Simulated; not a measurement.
## Bands, cutoff and cost in G0W0 for NaCaF3 (cubic perovskite) (Pm-3m)

How do accuracy and time trade against each other in G0W0 on NaCaF3 (cubic perovskite) (Pm-3m)?

Program: an electronic-structure code. Level of theory: G0W0 on PBE, plane waves, PAW. Results are calculated unless marked as measured.

**1. The starting structure**

The structure is cubic, space group Pm-3m (No. 221). The conventional cell has a = 4.399 Å, b = 4.399 Å, c = 4.399 Å, α = 90.00°, β = 90.00°, γ = 90.00°. Nearest to Na lie 12 F at 3.11 Å. Nearest to Ca lie 6 F at 2.20 Å. Nearest to F lie 2 Ca at 2.20 Å. It derives from NaCaBr3. Farther neighbours and most contacts between anions are not listed.

Structure file:

```cif
data_structure
_symmetry_space_group_name_H-M 'Pm-3m'
_symmetry_Int_Tables_number 221
_cell_length_a 4.3985
_cell_length_b 4.3985
_cell_length_c 4.3985
_cell_angle_alpha 90.000
_cell_angle_beta 90.000
_cell_angle_gamma 90.000
_cell_volume 85.10
loop_
_atom_site_label
_atom_site_type_symbol
_atom_site_symmetry_multiplicity
_atom_site_Wyckoff_symbol
_atom_site_fract_x
_atom_site_fract_y
_atom_site_fract_z
_atom_site_occupancy
Na1 Na 1 a 0.00000 0.00000 0.00000 1
Ca1 Ca 1 b 0.50000 0.50000 0.50000 1
F1 F 3 c 0.50000 0.50000 0.00000 1
```

The structure was relaxed with PBE-D3(BJ). The runs that relaxed it are not among those shown. The default PAW set here is soft_2. Its files were made with PBE.

**2. 64 empty bands, screening to 48 eV**

G0W0 replaces the xc potential by the self-energy, built once from these orbitals. Only a window of levels is corrected, while the sums run over the empty bands that the input names.

input.yaml

```yaml
crystal:
  lattice:
    - [4.3985019504, 0.0, 0.0]
    - [0.0, 4.3985019504, 0.0]
    - [0.0, 0.0, 4.3985019504]
  atoms:
    - { symbol: Na, position: [0.0, 0.0, 0.0] }
    - { symbol: Ca, position: [0.5, 0.5, 0.5] }
    - { symbol: F, position: [0.5, 0.5, 0.0] }
    - { symbol: F, position: [0.5, 0.0, 0.5] }
    - { symbol: F, position: [0.0, 0.5, 0.5] }
kpoints:
  mp_grid: { grid: [4, 4, 4] }
hamiltonian:
  xc: pbe
scf:
  occupations: { method: fixed }
gw:
  n_empty_bands: 64
  ecut_chi: 48
  qp_bands: [v2, c2]
  qp_kpoints: band_edges
  screening: { model: contour_deformation }
```

The run is started by

```bash
$ dft run input.yaml --threads 4 --pin off --max-ram 17510MiB --backend cpu --events-out ev --progress --plain --runs-dir out
```

Numbers of over 12 decimals in the logs are rounded to 6 here.

Log:

```text
Engine: dft, aarch64-unknown-linux-gnu
Pseudopotentials: kind: paw
Pseudopotential: Na, paw, valence charge 9, recommended cutoff 420 eV (normal), Na.paw
Pseudopotential: Ca, paw, valence charge 10, recommended cutoff 420 eV (normal), Ca.paw
Pseudopotential: F, paw, valence charge 7, recommended cutoff 420 eV (normal), F.paw
Functional definition: PBE
  parameter kappa = 0.804
  parameter beta = 0.066725
  exchange = pbe_x(kappa = kappa, mu = beta*pi^2/3)
  correlation = pbe_c(beta = beta)
Crystal: 5 atoms, lattice volume = 85.097 Å³
Basis set: ecut = 420 eV, 1743 PW (Γ)
Bands: 25, of which v1, the nominal top of the filled ones, is band 20 counted from 1 (19 counted from 0)
Symmetry: 48 space group operations
Space group: Pm-3m (ITA 221), of the structure as read, at distance tolerance 4.4e-5 Å
k-points: 10 of 64
Non-local potential: Na, projectors of the file, l = 0: 3, l = 1: 2, l = 2: 1
Non-local potential: Ca, projectors of the file, l = 0: 3, l = 1: 2, l = 2: 2
Non-local potential: F, projectors of the file, l = 0: 2, l = 1: 2, l = 2: 1
PAW form: soft (Blöchl's): semilocal exchange-correlation on the pseudo side does not see the compensation charge
PAW one-centre angular grid: Na, 110 points (default); XC on 64 Gauss nodes
PAW one-centre angular grid: Ca, 110 points (default); XC on 64 Gauss nodes
PAW one-centre angular grid: F, 110 points (default); XC on 64 Gauss nodes
Initial density: superposition of atomic densities (neutral atoms: chi_scale 0, normalization atom), corrected by the library's trained network
Initial wavefunctions: pseudopotential atomic-orbital guess
Functional: x = pbe(κ = 0.804, μ = 0.219515), c = pbe(β = 0.066725)
SCF iter   1: F=—  HF=-5736.336526 eV  |F-HF|=—  |Δ(HF+E_count)|=         —  Δρ=6.16e-4  dr2=2.10e-4  ethr=1.77e-3  ⟨swp⟩=4.9  Hψ=1101  notcnv=0  defer=23
preconditioner: auto → Resta (q_TF=auto, 2.406 Å⁻¹)  ε∞=2.6  [insulator: Δε(μ)=5.061 eV  Ē_g=19.100 eV  n_scr=18 (ndim 8)  ℏωp=24.2 eV  f_vac=0.245  ε∞_Penn≈2.6]
SCF iter   2: F=—  HF=-5736.336748 eV  |F-HF|=—  |Δ(HF+E_count)|=   2.22e-4  Δρ=3.09e-4  dr2=6.55e-5  ethr=5.26e-7  ⟨swp⟩=2.2  Hψ=559  notcnv=0  defer=30
SCF iter   3: F=—  HF=-5736.336924 eV  |F-HF|=—  |Δ(HF+E_count)|=   1.76e-4  Δρ=1.97e-4  dr2=2.64e-5  ethr=1.64e-7  ⟨swp⟩=2.0  Hψ=446  notcnv=0  defer=24
SCF iter   4: F=—  HF=-5736.336933 eV  |F-HF|=—  |Δ(HF+E_count)|=   9.33e-6  Δρ=4.01e-5  dr2=1.52e-6  ethr=6.61e-8  ⟨swp⟩=2.0  Hψ=367  notcnv=0  defer=26
SCF iter   5: F=—  HF=-5736.336936 eV  |F-HF|=—  |Δ(HF+E_count)|=   2.28e-6  Δρ=1.29e-5  dr2=1.16e-7  ethr=3.81e-9  ⟨swp⟩=2.2  Hψ=334  notcnv=0  defer=27
SCF iter   6: F=-5736.336936 eV  HF=-5736.336936 eV  |F-HF|=3.01e-9  |Δ(HF+E_count)|=   3.46e-7  Δρ=2.47e-6  dr2=9.96e-9  ethr=2.50e-10  ⟨swp⟩=7.9  Hψ=1074  notcnv=0
SCF 1 converged in 6 iterations: F = -5736.336936 eV  dr2 = 9.96e-9
  greatest PAW one-centre occupation: 0.999 electrons in one spin orbital (limit 2), on the Na atom at site 0 (counted from 0), in its partial waves of l = 0
NSCF: frozen V_eff on 10 k-points
G₀W₀ screening: q 1/10
[... further progress lines ...]
SCF converged after 6 iterations
Free energy (F): -5736.336936 eV
Harris-Foulkes:  -5736.336936 eV  (|F-HF|=3.01e-9)
Internal energy: -5736.336936 eV  (E = F + TS)
E sigma→0 (E₀):  -5736.336936 eV
Fermi energy:    0.413086 eV
--- Per-component energies (eV) ---
  E_band       = -506.262071
  E_kinetic    = 1022.212229
  E_local      = -4005.621036  (includes V_loc(G=0)·N_el)
  E_nonlocal   = 398.535111
  E_hartree    = 1456.593836
  E_xc         = -418.490151
  E_vxc        = -531.750041  (∫ρ·V_xc dr)
  E_paw        = -1723.238840  (= ΣΔE_a)
  E_vpaw       = -302.830929  (= ΣTr[D̂ρ^β])
  E_aug_tail   = 0.005965  (compensation charges beyond the density's cutoff)
  E_ewald      = -2466.334050
  E_smearing   = -0.000000  (= −TS)
  E_closure    = 0.000000  (closes the sum)
  Σ components = -5736.336936   (vs F -5736.336936, Δ=0.00e0)
--- Band table (eV; the first three rows and the last of 10) ---
  k-point 0: bands = [... 16 lower, 0.0079, 0.2523, 0.2523, 0.2523, 5.4800, 9.8379, 9.8379, 9.8379, ... 1 higher]
  k-point 1: bands = [... 16 lower, -0.0889, -0.0456, 0.2195, 0.2195, 6.1954, 9.9046, 10.0456, 10.0456, ... 1 higher]
  k-point 2: bands = [... 16 lower, -0.2935, -0.0981, 0.2030, 0.2030, 7.5448, 8.4366, 9.9743, 10.2347, ... 1 higher]
  k-point 9: bands = [... 16 lower, -0.9544, 0.4131, 0.4131, 0.4131, 8.8254, 10.3502, 10.3502, 10.3502, ... 1 higher]
--- G₀W₀: contour deformation, 5 samples at zero and on the imaginary axis and 2 off it, 64 q-points, 64 empty bands' worth ---
  eigenvalues of the whole cell's RPA ε∞ on this k-mesh (on a slab, of 1 + 4πα/V) = 1.8849, 1.8849, 1.8849; static W/v taken at q = 0 is 0.530529
  bands read: the sum over 84 bands ends inside a degenerate multiplet in 1 slot, whose members it reads at an even weight; the widest, k=9: bands 84 to 86 (counted from 1) at 1/3 each
  gw.qp_kpoints: band_edges: 10 of 10 stored k-points solved, in 1 pass; an edge of the gap read off the rows below is read off those points alone
  `?` marks the rows in doubt; gw_qp.tsv's column doubts and the gw_qp event give each row's grounds
    ik  band        ε_KS         Σx   Σc(E_QP)       V_xc       Z   E_QP_lin       E_QP  E_QP is
     0    19      0.2523   -31.6826     5.3563   -23.9443  0.7935    -2.2146    -2.1297  root
     0    20      0.2523   -31.6826     5.3563   -23.9443  0.7935    -2.2146    -2.1297  root
     0    21      5.4800    -3.9009    -2.5441    -7.7050  0.8946     6.7500     6.7399  root
     0    22      9.8379    -7.2887    -3.8064   -14.3638  0.8629    13.2181    13.1066  root ?
     1    19      0.2195   -31.6166     5.3548   -23.8711  0.7932    -2.2573    -2.1712  root
     1    20      0.2195   -31.6166     5.3548   -23.8711  0.7932    -2.2573    -2.1712  root
     1    21      6.1954    -4.8370    -2.4641    -8.6427  0.8893     7.5491     7.5371  root
     1    22      9.9046    -7.4139    -3.8452   -14.5786  0.8620    13.3410    13.2241  root ?
     2    19      0.2030   -31.5672     5.3574   -23.8098  0.7929    -2.2843    -2.1969  root
     2    20      0.2030   -31.5672     5.3574   -23.8098  0.7929    -2.2843    -2.1969  root
     2    21      7.5448    -6.1913    -2.3752   -10.1357  0.8791     9.1336     9.1140  root
     2    22      8.4366    -4.4489    -2.7617    -8.6015  0.8853     9.8426     9.8276  root
     3    19      0.1528   -31.5503     5.3453   -23.8112  0.7934    -2.3277    -2.2410  root
     3    20      0.1686   -30.8291     5.3126   -23.0480  0.7907    -2.3970    -2.3000  root
     3    21      6.8143    -5.3511    -2.4412    -9.2109  0.8855     8.2471     8.2329  root
     3    22      9.9847    -7.6586    -3.3404   -13.7151  0.8625    12.7814    12.7008  root
     4    19      0.1067   -31.4944     5.3448   -23.7475  0.7932    -2.3834    -2.2955  root
     4    20      0.2396   -30.9159     5.3020   -23.1536  0.7912    -2.3162    -2.2208  root
     4    21      7.9327    -6.2612    -2.4178   -10.3109  0.8775     9.5868     9.5645  root
     4    22      9.0299    -4.9103    -2.7284    -9.0845  0.8811    10.4934    10.4757  root
     5    19      0.0026   -31.6262     5.3499   -23.8751  0.7939    -2.4861    -2.3986  root
     5    20      0.4076   -31.2988     5.3110   -23.5539  0.7920    -2.1174    -2.0263  root
     5    21      8.5519    -6.8079    -2.5080   -11.1750  0.8727    10.4429    10.4109  root
     5    22      9.9061    -5.2363    -2.6635    -9.3713  0.8746    11.3996    11.3776  root
     6    19      0.1301   -30.7287     5.3004   -22.9655  0.7908    -2.4295    -2.3328  root
     6    20      0.2064   -30.9293     5.3199   -23.1438  0.7907    -2.3556    -2.2592  root
[...]
8    19      0.2298   -30.8748     5.2962   -23.1178  0.7913    -2.3265    -2.2310  root
     8    20      0.4103   -31.3106     5.3123   -23.5653  0.7920    -2.1136    -2.0226  root
     8    21      8.6571    -5.3606    -2.5755    -9.7060  0.8786    10.4552    10.4269  root
     8    22     10.1527    -7.5730    -2.9265   -12.6488  0.8622    12.3556    12.3019  root
     9    19      0.4131   -31.3223     5.3137   -23.5767  0.7920    -2.1098    -2.0189  root
     9    20      0.4131   -31.3223     5.3137   -23.5767  0.7920    -2.1098    -2.0189  root
     9    21      8.8254    -2.6511    -2.6792    -6.9069  0.8900    10.4234    10.4019  root
     9    22     10.3502    -9.1803    -3.1777   -14.9954  0.8533    13.0774    12.9875  root
```

Run time: 5.8 s. Hardware: 4 threads of Arm Neoverse V1, shared host; peak memory 0.36 GiB.

Numbers from this step:

- bands summed: 84
- RPA ε∞ on this mesh (eigenvalues): 1.885, 1.885, 1.885
- plane waves in the screening matrix: 81
- q-points in the mesh: 64
- G0W0 gap on the mesh: 8.759 eV
- k of the valence top: -0.5, -0.5, -0.5
- k of the conduction bottom: 0, 0, 0
- starting gap on the mesh: 5.067 eV
- Z at the valence top: 0.7920
- Z at the conduction bottom: 0.8946
- least direct G0W0 gap on the computed points: 8.870 eV

The gap on the mesh goes from 5.07 eV to 8.76 eV, a correction of +3.69 eV. Between the two edge states, bare exchange in place of the xc potential would open the gap by 11.55 eV, and correlation takes back 7.86 eV.

**3. 254 empty bands, screening to 120 eV**

Another rung: the empty bands reach about as high as the screening cutoff, so the two stay in balance.

input.yaml: that of step 2 with these lines changed.

```diff
@@ -18,4 +18,4 @@
 gw:
-  n_empty_bands: 64
-  ecut_chi: 48
+  n_empty_bands: 254
+  ecut_chi: 120.0
   qp_bands: [v2, c2]
```

Log:

```text
[...]
Crystal: 5 atoms, lattice volume = 85.097 Å³
Basis set: ecut = 420 eV, 1743 PW (Γ)
Bands: 25, of which v1, the nominal top of the filled ones, is band 20 counted from 1 (19 counted from 0)
[... 1 set-up line left out ...]
[...]
k-points: 10 of 64
[...]
SCF iter   1: F=—  HF=-5736.336526 eV  |F-HF|=—  |Δ(HF+E_count)|=         —  Δρ=6.16e-4  dr2=2.10e-4  ethr=1.77e-3  ⟨swp⟩=4.9  Hψ=1101  notcnv=0  defer=23
[...]
SCF iter   6: F=-5736.336936 eV  HF=-5736.336936 eV  |F-HF|=3.01e-9  |Δ(HF+E_count)|=   3.46e-7  Δρ=2.47e-6  dr2=9.96e-9  ethr=2.50e-10  ⟨swp⟩=7.9  Hψ=1074  notcnv=0
SCF 1 converged in 6 iterations: F = -5736.336936 eV  dr2 = 9.96e-9
[...]
NSCF: frozen V_eff on 10 k-points
G₀W₀ screening: q 1/10
[... further progress lines ...]
SCF converged after 6 iterations
Free energy (F): -5736.336936 eV
[...]
Internal energy: -5736.336936 eV  (E = F + TS)
E sigma→0 (E₀):  -5736.336936 eV
Fermi energy:    0.413086 eV
[...]
--- Band table (eV; the first three rows and the last of 10) ---
  k-point 0: bands = [... 16 lower, 0.0079, 0.2523, 0.2523, 0.2523, 5.4800, 9.8379, 9.8379, 9.8379, ... 1 higher]
  k-point 1: bands = [... 16 lower, -0.0889, -0.0456, 0.2195, 0.2195, 6.1954, 9.9046, 10.0456, 10.0456, ... 1 higher]
  k-point 2: bands = [... 16 lower, -0.2935, -0.0981, 0.2030, 0.2030, 7.5448, 8.4366, 9.9743, 10.2347, ... 1 higher]
  k-point 9: bands = [... 16 lower, -0.9544, 0.4131, 0.4131, 0.4131, 8.8254, 10.3502, 10.3502, 10.3502, ... 1 higher]
[...]
0    19      0.2523   -31.6826     5.4991   -23.9443  0.7826    -2.0580    -1.9868  root
     0    20      0.2523   -31.6826     5.4991   -23.9443  0.7826    -2.0580    -1.9868  root
     0    21      5.4800    -3.9009    -2.6231    -7.7050  0.8941     6.6694     6.6610  root
     0    22      9.8379    -7.2887    -4.1941   -14.3638  0.8588    12.8001    12.7188  root
     1    19      0.2195   -31.6166     5.4971   -23.8711  0.7824    -2.1011    -2.0289  root
     1    20      0.2195   -31.6166     5.4971   -23.8711  0.7824    -2.1011    -2.0289  root
     1    21      6.1954    -4.8370    -2.5383    -8.6427  0.8878     7.4731     7.4629  root
     1    22      9.9046    -7.4139    -4.2387   -14.5786  0.8577    12.9156    12.8306  root
[...]
9    19      0.4131   -31.3223     5.5045   -23.5767  0.7788    -1.9021    -1.8281  root
     9    20      0.4131   -31.3223     5.5045   -23.5767  0.7788    -1.9021    -1.8281  root
     9    21      8.8254    -2.6511    -2.8205    -6.9069  0.8908    10.2778    10.2606  root
     9    22     10.3502    -9.1803    -3.3735   -14.9954  0.8466    12.8631    12.7917  root
```

Wall time 37 s (4 threads); peak memory 0.79 GiB; 2.3 min of CPU time.

Numbers from this step:

| Item | Value |
| --- | --- |
| bands summed | 274 |
| RPA ε∞ on this mesh (eigenvalues) | 1.888, 1.888, 1.888 |
| plane waves in the screening matrix | 251 |
| q-points in the mesh | 64 |
| G0W0 gap on the mesh | 8.489 eV |
| k of the valence top | -0.5, -0.5, -0.5 |
| k of the conduction bottom | 0, 0, 0 |
| starting gap on the mesh | 5.067 eV |
| Z at the valence top | 0.7788 |
| Z at the conduction bottom | 0.8941 |
| least direct G0W0 gap on the computed points | 8.648 eV |

Against the run with 4×4×4 mesh, 64 empty bands, screening to 48 eV, the gap moves by −0.27 eV.

**4. Side by side**

Times are wall times on 4 threads of Arm Neoverse V1, shared host, good to a factor of about two.

```
 mesh        files            frequency  bands summed  cutoff (eV)  start (eV)  G0W0 (eV)   time  host memory (GiB)
4×4×4  default PAW  contour deformation            84           48       5.067      8.759  5.8 s               0.36
4×4×4  default PAW  contour deformation           274          120       5.067      8.489   37 s               0.79
```

How the two edges are built up, in eV (the quasiparticle level is the starting level plus Σx plus Σc less Vxc):

```
      run               edge  start      Σx     Σc     Vxc     Z     QP
 84 bands        valence top   0.41  -31.32   5.31  -23.58  0.79  -2.02
 84 bands  conduction bottom   5.48   -3.90  -2.54   -7.71  0.89   6.74
274 bands        valence top   0.41  -31.32   5.50  -23.58  0.78  -1.83
274 bands  conduction bottom   5.48   -3.90  -2.62   -7.71  0.89   6.66
```

**5. Outcome**

| Property | Result |
| --- | --- |
| 84 bands, 48 eV | 8.759 eV |
| 274 bands, 120 eV | 8.489 eV |
| estimated limit in bands and cutoff | 8.37 eV |
| mesh and start | 4×4×4, PBE |

In words: A line in one over the bands through the two rungs gives 8.37 eV, −0.12 eV from the top rung; with two points alone it is an unchecked estimate. The rungs stand 0.39 eV (84 bands) and 0.12 eV (274 bands) from it. From 84 to 274 bands the gap moves by −0.27 eV while the time grows 6.4-fold. Σc changes by +0.19 eV at the valence top and −0.08 eV at the conduction bottom, so the valence edge carries most of the change. This is the ideal cubic cell; many perovskites, halides above all, are cubic only on average, and local tilts or off-centring can widen the gap.

[Paths, hosts, dates, memory and timing lines, banners, echoed tables and standing remarks are left out of the program output.]

[Logs are printed without paths, hosts, clocks, repeated set-up lines and the standing remarks that a program may print on its own settings, such as how far it seeks lower states.]

[Runs of the session that timed out or met a known fault of the program may be left out.]

[Cells called generated may have been cut or substituted from an entry of the Crystallography Open Database or the Materials Project.]

[Hosts, paths, dates, database ids (printed as entryN), source tags and the programs' standing remarks are cut or masked in the printed files.]
